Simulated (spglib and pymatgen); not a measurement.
Space group Cmcm (No. 63); a = 4.7486 Å, b = 17.0752 Å, c = 4.5964 Å, α = β = γ = 90.00°

```
atom  site  symmetry       x       y       z
----  ----  --------  ------  ------  ------
Yb      4c       m2m  0.0000  0.5982  0.2500
Bi      4c       m2m  0.0000  0.0656  0.7500
Bi      4c       m2m  0.0000  0.2410  0.2500
```

Which reflections appear in the electron diffraction pattern down [001]?

one of each Friedel pair, out to 0.55 1/Å (kinematic intensities, thin crystal, no double diffraction; above 0.5 % of the strongest):

```tsv
hkl	g (1/Å)	d (Å)	I (%)
110	0.219	4.575	1.6
1 -1 0	0.219	4.575	1.6
040	0.234	4.269	1.1
130	0.274	3.646	3.3
1 -3 0	0.274	3.646	3.3
060	0.351	2.846	95
150	0.361	2.773	6.3
1 -5 0	0.361	2.773	6.3
200	0.421	2.374	100
170	0.461	2.170	12
1 -7 0	0.461	2.170	12
240	0.482	2.075	0.6
2 -4 0	0.482	2.075	0.6
260	0.549	1.823	48
2 -6 0	0.549	1.823	48
```

Coordinates from mp-1024947 of the Materials Project (computed, not measured). (spglib and pymatgen; tolerance 0.01 Å.)
